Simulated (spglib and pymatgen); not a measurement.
Space group Pm (No. 6); a = 5.225 Å, b = 3.433 Å, c = 5.880 Å, α = γ = 90.00°, β = 90.36°

```csv
atom,site,symmetry,x,y,z
Fe,1b,m,0.9976,0.5000,0.7999
Fe,1a,m,0.5002,0.0000,0.2905
Fe,1a,m,0.9999,0.0000,0.2028
Ni,1b,m,0.4999,0.5000,0.7010
As,1b,m,0.7082,0.5000,0.0911
As,1b,m,0.1951,0.5000,0.4139
As,1a,m,0.2913,0.0000,0.9211
As,1a,m,0.8077,0.0000,0.5797
```

Question: What layers does a cut along (100) meet, and what is the surface unit cell?

Answer: Surface mesh 3.433 Å × 5.880 Å, angle 90.0°, area 20.19 Å². The stacking repeats (up to a lateral shift) every 5.225 Å. Layers (atoms within 0.1 Å grouped), per mesh:

| layer | height (Å) | atoms | gap to next (Å) |
|---|---|---|---|
| 1 | 0.00 | Ni Fe | 1.09 |
| 2 | 1.09 | As | 0.52 |
| 3 | 1.61 | As | 1.00 |
| 4 | 2.61 | Fe2 | 1.03 |
| 5 | 3.63 | As | 0.50 |
| 6 | 4.14 | As | 1.09 |

Coordinates from mp-1224770 of the Materials Project (computed, not measured). (spglib and pymatgen; tolerance 0.01 Å.)
